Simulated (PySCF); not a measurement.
Gas-phase reaction: 2 SnO + 2 Br₂ → SnO₂ + SnBr₄

Method: PySCF energies (xtb for GFN2) plus ideal-gas RRHO corrections (1 bar). † marks an energy on the PBE0/def2-TZVP geometry and frequencies; other levels use their own. MP2 freezes the core. All species are closed-shell singlets. Sn: scalar-relativistic def2 core potential, no spin-orbit coupling. Br: all electrons, no relativistic terms. SnO₂: computed as isolated molecules; such fragments, hydroxides, amides, oligomers or adducts are transient or little studied in the gas. MP2 isn't extrapolated to the basis-set limit; its ΔH°(298 K) is -421.1 kJ in def2-SVP and -418.0 kJ in def2-TZVPP. The harmonic model lacks anharmonicity and excited electronic states, which grow with temperature; levels with a mode under 35 cm⁻¹ are left out. Soft modes under 120 cm⁻¹ make the harmonic entropy rough for SnBr₄.

ΔH° and ΔS° at 298 K: GFN2-xTB -213 kJ, -257 J/K; MP2/def2-SVP† -421 kJ, -284 J/K; PBE0/def2-TZVP -420 kJ, -284 J/K.

### Question
With the heat capacities included, give log10 K (1 bar) at 1000, 1400, 1800, 2000, 2500 K from GFN2-xTB, MP2/def2-SVP†, PBE0/def2-TZVP.

### Answer
```csv
T (K),GFN2-xTB,MP2/def2-SVP†,PBE0/def2-TZVP
1000,-1.8,7.7,7.7
1400,-4.7,1.7,1.7
1800,-6.2,-1.6,-1.6
2000,-6.8,-2.7,-2.7
2500,-7.7,-4.7,-4.7
```
